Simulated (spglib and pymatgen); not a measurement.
# RbNd2CuS4 structure problem

Consider the following.

```
RbNd2CuS4
1.0
    2.04344    -7.05788     0.00000
    2.04344     7.05788     0.00000
    0.00000     0.00000    14.03354
Rb Nd Cu S
2 4 2 8
Direct
  0.10563   0.89437   0.25000
  0.89437   0.10563   0.75000
  0.63462   0.36538   0.93864
  0.36538   0.63462   0.06136
  0.36538   0.63462   0.43864
  0.63462   0.36538   0.56136
  0.16487   0.83513   0.75000
  0.83513   0.16487   0.25000
  0.00000   0.00000   0.50000
  0.00000   0.00000   0.00000
  0.42393   0.57607   0.25000
  0.57607   0.42393   0.75000
  0.73965   0.26035   0.38631
  0.26035   0.73965   0.61369
  0.26035   0.73965   0.88631
  0.73965   0.26035   0.11369
```

Task: Reduce this cell to its standard setting and name the space group.

Result: Orthorhombic, point group mmm, Pearson symbol oS32; the primitive cell holds 16 atoms. Sites, in one of the equivalent choices of origin:

Space group Cmcm (No. 63); a = 4.0869 Å, b = 14.1158 Å, c = 14.0335 Å, α = 90.00°, β = 90.00°, γ = 90.00°

| atom | site | symmetry | x | y | z |
|---|---|---|---|---|---|
| Rb | 4c | m2m | 0.0000 | 0.1056 | 0.2500 |
| Nd | 8f | m.. | 0.0000 | 0.3654 | 0.0614 |
| Cu | 4c | m2m | 0.0000 | 0.1649 | 0.7500 |
| S | 4a | 2/m.. | 0.0000 | 0.0000 | 0.0000 |
| S | 4c | m2m | 0.0000 | 0.4239 | 0.2500 |
| S | 8f | m.. | 0.0000 | 0.7397 | 0.1137 |

Structure: Materials Project mp-10834, relaxed with DFT. By spglib and pymatgen, symprec 0.01 Å.
